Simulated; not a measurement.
Bond stretch in CH4Se, SMILES C[SeH]. The C1–Se5 bond (C1 also carries H, H, H; Se5 carries H) is stretched with both fragments frozen at the PBE0/def2-TZVP optimised geometry.

Calculation: FIC MRCISD+Q on CASSCF(2,2)/cc-pVDZ, cores with 3d frozen.

### Question
Relative to R = 1.98 Å, what are the energies at R = 2.06, 3.92, 4.76, 5.85 Å?

### Answer
2.0 mEh at 2.06 Å, 106.6 mEh at 3.92 Å, 109.4 mEh at 4.76 Å, 109.9 mEh at 5.85 Å.
